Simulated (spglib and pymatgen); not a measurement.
Space group P-6m2 (No. 187); a = b = 4.5680 Å, c = 4.9864 Å, α = β = 90.00°, γ = 120.00°

```
atom  site  symmetry       x       y       z
----  ----  --------  ------  ------  ------
Ba      1a      -6m2  0.0000  0.0000  0.0000
Sb      1f      -6m2  0.6667  0.3333  0.5000
Pt      1d      -6m2  0.3333  0.6667  0.5000
```

Problem. Compute the powder pattern for Cu Kα radiation (λ = 1.54184 Å).

Solution. Simulated powder pattern, Cu Kα, λ = 1.54184 Å (kinematic, ideal powder, no thermal factors, no anomalous dispersion; the 30 strongest lines at most, above 1 %, up to 2θ = 90°):

```
2θ (°)  I/Imax (%)         hkl
------  ----------  ----------
17.79           20      (0001)
22.47          4.7  (1 0 -1 0)
28.81          100  (1 0 -1 1)
36.02           21      (0002)
39.45           49  (1 1 -2 0)
42.88          2.0  (1 0 -1 2)
43.59           13  (1 1 -2 1)
49.58           22  (2 0 -2 1)
54.48           38  (1 1 -2 2)
55.27          1.1      (0003)
60.41           12  (1 0 -1 3)
65.13           20  (2 1 -3 1)
70.01          3.2  (1 1 -2 3)
71.55          8.6  (3 0 -3 0)
74.42          2.7  (3 0 -3 1)
74.58          6.7  (2 0 -2 3)
76.40          2.4      (0004)
82.81           12  (3 0 -3 2)
84.92          5.6  (2 2 -4 0)
87.66          1.8  (2 2 -4 1)
87.82          9.3  (2 1 -3 3)
89.58           10  (1 1 -2 4)
```

The structure is the DFT-relaxed one (GGA, GGA+U or r2SCAN) of Materials Project entry mp-8606. Worked out with spglib and pymatgen to 0.01 Å.
